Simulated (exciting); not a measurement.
## Mg K-edge absorption of MgZn2O3, all-electron BSE

Aim: the Mg K absorption edge of MgZn2O3 with the electron–hole interaction treated explicitly, and what each term of the kernel does.

Program: exciting sodium. Level of theory: X-ray absorption, core-level Bethe-Salpeter equation, exchange and statically screened direct term, Tamm-Dancoff, all-electron LAPW+lo LDA. Results are calculated unless marked as measured.

## 1. The structure

The structure is trigonal, space group P-3m1 (No. 164). Conventional cell: a = 3.053 Å, b = 3.053 Å, c = 7.452 Å, α = 90.00°, β = 90.00°, γ = 120.00°. Nearest to Zn lie 6 O at 2.16 to 2.17 Å. Mg has 6 O at 2.13 Å nearest. Nearest to O lie 6 Zn at 2.16 Å. Nearest to O lie 3 Mg at 2.13 Å and 3 Zn at 2.17 Å. Farther neighbours and most contacts between anions are not listed.

Structure file:

```cif
data_structure
_symmetry_space_group_name_H-M 'P-3m1'
_symmetry_Int_Tables_number 164
_cell_length_a 3.0526
_cell_length_b 3.0526
_cell_length_c 7.4520
_cell_angle_alpha 90.000
_cell_angle_beta 90.000
_cell_angle_gamma 120.000
_cell_volume 60.14
loop_
_atom_site_label
_atom_site_type_symbol
_atom_site_symmetry_multiplicity
_atom_site_Wyckoff_symbol
_atom_site_fract_x
_atom_site_fract_y
_atom_site_fract_z
_atom_site_occupancy
Zn1 Zn 2 d 0.66667 0.33333 0.33158 1
Mg1 Mg 1 a 0.00000 0.00000 0.00000 1
O1 O 1 b 0.00000 0.00000 0.50000 1
O2 O 2 d 0.66667 0.33333 0.83930 1
```

Differences between curves are given as r.m.s. difference over r.m.s. height.

## 2. The self-consistent potential

The species files are the program's own, with muffin-tin radii set in the input.

input.xml reads:

```
<input>
  <title>MgZn2O3</title>
  <structure speciespath="." autormt="false" epslat="1.0e-5">
    <crystal>
      <basevect>5.7685760890 0.0000000000 0.0000000000</basevect>
      <basevect>-2.8842880445 4.9957334366 0.0000000000</basevect>
      <basevect>0.0000000000 0.0000000000 14.0823203364</basevect>
    </crystal>
    <species speciesfile="Zn.xml" rmt="2.300">
      <atom coord="0.6666666667 0.3333333333 0.3315840000"/>
      <atom coord="0.3333333333 0.6666666667 0.6684160000"/>
    </species>
    <species speciesfile="Mg.xml" rmt="2.240">
      <atom coord="0.0000000000 0.0000000000 0.0000000000"/>
    </species>
    <species speciesfile="O.xml" rmt="1.666">
      <atom coord="0.0000000000 0.0000000000 0.5000000000"/>
      <atom coord="0.6666666667 0.3333333333 0.8393000000"/>
      <atom coord="0.3333333333 0.6666666667 0.1607000000"/>
    </species>
  </structure>
  <groundstate do="fromscratch" xctype="LDA_PW" ngridk="6 6 2" rgkmax="7" gmaxvr="14" nempty="8" swidth="0.001" maxscl="100" epsengy="1e-5"/>
</input>
```

Launch:

```
$ OMP_NUM_THREADS=1 mpirun -n 4 exciting
```

What it wrote:

```text
EXCITING SODIUM started
********************************************************************************
* Ground-state run starting from atomic densities                              *
********************************************************************************
+ Starting initialization                                                      +
 Lattice vectors (cartesian) :
      5.7685760890      0.0000000000      0.0000000000
     -2.8842880445      4.9957334366      0.0000000000
      0.0000000000      0.0000000000     14.0823203364
 Reciprocal lattice vectors (cartesian) :
      1.0892090544      0.6288551408     -0.0000000000
      0.0000000000      1.2577102816      0.0000000000
      0.0000000000     -0.0000000000      0.4461754283
 Unit cell volume                           :     405.8280878447
 Brillouin zone volume                      :       0.6112199251
 Species :    1 (Zn)
     parameters loaded from                 :    Zn.xml
     name                                   :    zinc
     nuclear charge                         :     -30.00000000
     electronic charge                      :      30.00000000
     atomic mass                            :  119198.67800000
     muffin-tin radius                      :       2.30000000
     # of radial points in muffin-tin       :     350
     atomic positions (lattice) :
       1 :   0.66666667  0.33333333  0.33158400
       2 :   0.33333333  0.66666667  0.66841600
 Species :    2 (Mg)
     parameters loaded from                 :    Mg.xml
     name                                   :    magnesium
     nuclear charge                         :     -12.00000000
     electronic charge                      :      12.00000000
     atomic mass                            :   44305.30463000
     muffin-tin radius                      :       2.24000000
     # of radial points in muffin-tin       :     300
     atomic positions (lattice) :
       1 :   0.00000000  0.00000000  0.00000000
 Species :    3 (O)
     parameters loaded from                 :    O.xml
     name                                   :    oxygen
     nuclear charge                         :      -8.00000000
     electronic charge                      :       8.00000000
     atomic mass                            :   29165.12203000
     muffin-tin radius                      :       1.66600000
     # of radial points in muffin-tin       :     250
     atomic positions (lattice) :
       1 :   0.00000000  0.00000000  0.50000000
       2 :   0.66666667  0.33333333  0.83930000
       3 :   0.33333333  0.66666667  0.16070000
 Total number of atoms per unit cell        :       6
 Spin treatment                             :    spin-unpolarised
 Number of Bravais lattice symmetries       :      24
 Number of crystal symmetries               :      12
 k-point grid                               :       6    6    2
 Total number of k-points                   :      14
 k-point set is reduced with crystal symmetries
 R^MT_min * |G+k|_max (rgkmax)              :       7.00000000
 Species with R^MT_min                      :       3 (O)
 Maximum |G+k| for APW functions            :       4.20168067
 Maximum |G| for potential and density      :      14.00000000
 G-vector grid sizes                        :      27    27    64
 Total number of G-vectors                  :   18717
 Maximum angular momentum used for
     APW functions                          :       8
     computing H and O matrix elements      :       8
     potential and density                  :       8
     inner part of muffin-tin               :       2
 Total nuclear charge                       :     -96.00000000
 Total electronic charge                    :      96.00000000
 Total core charge                          :      32.00000000
 Total valence charge                       :      64.00000000
 Number of empty states                     :       8
 Total number of valence states             :      41
 Maximum Hamiltonian size                   :     560
 Maximum number of plane-waves              :     516
 Total number of local-orbitals             :      44
 Exchange-correlation type                  :       3
     Perdew-Wang, Phys. Rev. B 45, 13244 (1992)
 Smearing scheme                            :    Gaussian
 Smearing width                             :       0.00100000
 Using multisecant Broyden potential mixing
+ Ending initialization                                                        +
********************************************************************************
* Groundstate module started                                                   *
********************************************************************************
 Output level for this task is set to normal
+ Self-consistent loop started                                                 +
 Density and potential initialised from atomic data
+ SCF iteration number :    1                                                  +
 Total energy                               :     -4005.61958534
 _______________________________________________________________
 Fermi energy                               :         0.15896192
 Kinetic energy                             :      4080.66037493
 Coulomb energy                             :     -7907.86709450
 Exchange energy                            :      -170.43144281
 Correlation energy                         :        -7.98142295
 DOS at Fermi energy (states/Ha/cell)       :         0.00000000
 Electron charges :
     core                                   :        32.00000000
     core leakage                           :         0.00032506
     valence                                :        64.00000000
     interstitial                           :         5.21322204
     charge in muffin-tin spheres :
                  atom     1    Zn          :        28.39510363
                  atom     2    Zn          :        28.39510363
                  atom     3    Mg          :        10.57295412
                  atom     4     O          :         7.73980062
                  atom     5     O          :         7.84190799
                  atom     6     O          :         7.84190799
     total charge in muffin-tins            :        90.78677796
     total charge                           :        96.00000000
 Estimated fundamental gap                  :         0.07801059
        valence-band maximum at    1      0.0000  0.0000  0.0000
     conduction-band minimum at    1      0.0000  0.0000  0.0000
[... further iterations ...]
| Convergence targets achieved. Performing final SCF iteration                 +
 Total energy                               :     -4011.04656803
 _______________________________________________________________
 Fermi energy                               :         0.18319822
 Kinetic energy                             :      4073.82577782
 Coulomb energy                             :     -7906.98577791
 Exchange energy                            :      -169.93032840
 Correlation energy                         :        -7.95623954
 DOS at Fermi energy (states/Ha/cell)       :         0.00000000
 Electron charges :
     core                                   :        32.00000000
     core leakage                           :         0.00031522
     valence                                :        64.00000000
     interstitial                           :         5.92343749
     charge in muffin-tin spheres :
                  atom     1    Zn          :        28.70652016
                  atom     2    Zn          :        28.70652016
                  atom     3    Mg          :        10.70547892
                  atom     4     O          :         7.28708132
                  atom     5     O          :         7.33548098
                  atom     6     O          :         7.33548098
     total charge in muffin-tins            :        90.07656251
     total charge                           :        96.00000000
 Estimated fundamental gap                  :         0.06206815
        valence-band maximum at    1      0.0000  0.0000  0.0000
     conduction-band minimum at    1      0.0000  0.0000  0.0000
+ Self-consistent loop stopped                                                 +
 STATE.OUT is written
********************************************************************************
* Groundstate module stopped                                                   *
********************************************************************************
 Total time spent (seconds)                 :        40.07
- CAUTION! Warnings have been written in file WARNING.OUT !                    -
| EXCITING SODIUM stopped                                                      =
```

Elapsed: 42 s, on 4 MPI ranks of Intel Xeon 6975P-C (Granite Rapids), shared host.

The warnings file holds hints only, no warning.

The mesh shows a gap of 1.69 eV. Core levels (Dirac, from the valence top):

```
atom  level  energy (eV)
  Zn  2s1/2      -1149.7
  Zn  2p1/2      -1013.0
  Zn  2p3/2       -989.2
  Zn  3s1/2       -122.6
  Mg  1s1/2      -1246.2
   O  1s1/2       -500.7
```

## 3. A richer basis for the empty states

Each species file gets more local orbitals, built from u and its energy derivative at 0.15 Ha and u at 0.9 Ha.

input.xml is that of step 2.

SPECIES.xml, added lines reads:

```
<lo l="L">  <!-- L = 0, 1, 2 -->
  <wf matchingOrder="0" trialEnergy="0.1500" searchE="false"/>
  <wf matchingOrder="1" trialEnergy="0.1500" searchE="false"/>
  <wf matchingOrder="0" trialEnergy="0.9000" searchE="false"/>
</lo>
```

Launch:

```
$ OMP_NUM_THREADS=1 mpirun -n 4 exciting
```

What it wrote:

```text
EXCITING SODIUM started
********************************************************************************
* Ground-state run starting from atomic densities                              *
********************************************************************************
+ Starting initialization                                                      +
[... lattice and species ...]
 Spin treatment                             :    spin-unpolarised
 Number of Bravais lattice symmetries       :      24
[...]
+ Self-consistent loop stopped                                                 +
 STATE.OUT is written
********************************************************************************
* Groundstate module stopped                                                   *
********************************************************************************
 Total time spent (seconds)                 :        37.15
- CAUTION! Warnings have been written in file WARNING.OUT !                    -
| EXCITING SODIUM stopped                                                      =
[key lines of the parts left out:]
Total energy                               :     -4011.04957221
Fermi energy                               :         0.18398967
```

The job ended after 39 s (4 MPI ranks).

Against the first ground state the total energy moves by -14 meV an atom and the gap by -0.01 eV.

(Continued in part 2 of 2.)

[Banner, clock and machine lines of the logs are left out without a mark of their own.]

[Logs are printed without paths, hosts, clocks, repeated set-up lines and the standing remarks that a program may print on its own settings, such as how far it seeks lower states.]

[Hosts, paths, dates, database ids (printed as entryN), source tags and the programs' standing remarks are cut or masked in the printed files.]
